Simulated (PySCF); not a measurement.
B(AsH2)(OH)(OMe) (CH6AsBO2), SMILES OB([AsH2])OC.

Geometry: r2SCAN-D4/def2-SVP. The structure was generated by enumeration, and PubChem lists no compound with its InChIKey, so it may never have been made. Other conformers were not sampled.

Method: B3LYP/def2-TZVP run with PySCF.

Computed frontier levels, gap, dipole moment and polarisability:
```yaml
highest_occupied_level: -6.99 eV
lowest_empty_level: -0.11 eV
orbital_gap: 6.88 eV
dipole_moment: 1.59 D
quadrupole, principal values (traceless, Buckingham form, about the centre of nuclear charge): -4.17, -1.22, 5.39 D·Å
mean_static_polarisability: 65.8 bohr³ (9.75 Å³)
polarisability_principal_values: 54.0, 62.6, 80.9 bohr³
```
